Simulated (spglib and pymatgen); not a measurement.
**Sr3Ca(NCl)2: one structure**

Space group Cm (No. 8); a = 14.2234 Å, b = 3.8509 Å, c = 6.6731 Å, α = γ = 90.00°, β = 98.97°

```
atom  site  symmetry       x       y       z
----  ----  --------  ------  ------  ------
Sr      2a         m  0.3496  0.5000  0.6185
Sr      2a         m  0.1568  0.0000  0.3848
Sr      2a         m  0.1542  0.5000  0.8854
Ca      2a         m  0.3383  0.0000  0.1099
N       2a         m  0.2540  0.5000  0.2451
N       2a         m  0.2521  0.0000  0.7574
Cl      2a         m  0.4996  0.0000  0.4921
Cl      2a         m  0.4955  0.5000  0.0067
```

Problem. Compute the powder pattern for neutron radiation (λ = 1.5401 Å).

Solution. Simulated powder pattern, neutron, λ = 1.5401 Å (kinematic, ideal powder, no thermal factors, coherent scattering alone; the 30 strongest lines at most, above 1 %, up to 2θ = 90°):

| 2θ (°) | I/Imax (%) | hkl |
|---|---|---|
| 12.59 | 6.9 | (200) |
| 25.33 | 7.8 | (400) |
| 28.03 | 8.7 | (111)+(-2 0 2) |
| 31.70 | 50 | (202) |
| 31.72 | 100 | (-3 1 1) |
| 34.24 | 9.3 | (311)+(-4 0 2) |
| 43.73 | 40 | (511) |
| 43.74 | 20 | (-6 0 2) |
| 47.13 | 54 | (-1 1 3) |
| 47.15 | 27 | (020) |
| 51.22 | 10 | (-7 1 1) |
| 52.01 | 8.6 | (800) |
| 57.92 | 17 | (-4 0 4) |
| 57.93 | 35 | (222) |
| 62.37 | 9.9 | (620)+(-7 1 3) |
| 66.22 | 10 | (404) |
| 66.26 | 21 | (-6 2 2) |
| 68.28 | 14 | (911) |
| 72.78 | 11 | (713) |
| 72.81 | 21 | (820)+(-9 1 3) |
| 77.78 | 23 | (115) |
| 77.81 | 23 | (-4 2 4) |
| 77.83 | 23 | (-3 3 1) |
| 82.25 | 8.5 | (12 0 0) |
| 85.22 | 15 | (424) |
| 85.24 | 15 | (-7 1 5) |
| 85.25 | 15 | (531) |
| 87.14 | 10 | (-10 2 2) |
| 87.64 | 11 | (-2 0 6) |
| 87.68 | 23 | (-1 3 3) |

Coordinates from mp-1218385 of the Materials Project (computed, not measured). Worked out with spglib and pymatgen to 0.01 Å.
